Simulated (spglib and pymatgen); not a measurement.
## MnO2: one structure

Space group P4₂/m (No. 84); a = 9.327 Å, b = 9.327 Å, c = 2.856 Å, α = 90.00°, β = 90.00°, γ = 90.00°

| atom | site | symmetry | x | y | z |
|---|---|---|---|---|---|
| Mn | 2d | 2/m.. | 0.5000 | 0.0000 | 0.0000 |
| Mn | 4j | m.. | 0.2347 | 0.0183 | 0.5000 |
| O | 4j | m.. | 0.0848 | 0.1540 | 0.5000 |
| O | 4j | m.. | 0.0950 | 0.4050 | 0.0000 |
| O | 4j | m.. | 0.3307 | 0.1134 | 0.0000 |

Problem. With the formal charges Mn +4, O -2, give the electrostatic site potentials and the Ewald energy per formula unit.

Solution. Ewald energy -142.13 eV per MnO2 (-13713 kJ/mol). Potentials: Mn (2d) -40.33 V, Mn (4j) -40.69 V, O (4j at 0.085, 0.154, 0.500) 32.22 V, O (4j at 0.095, 0.405, 0.000) 29.68 V, O (4j at 0.331, 0.113, 0.000) 29.60 V (zero of potential: the cell average). This is the point-charge term alone, without repulsion, polarisation or covalency.

The structure is the DFT-relaxed one (GGA, GGA+U or r2SCAN) of Materials Project entry mp-796340. Analysis: spglib and pymatgen, 0.01 Å.
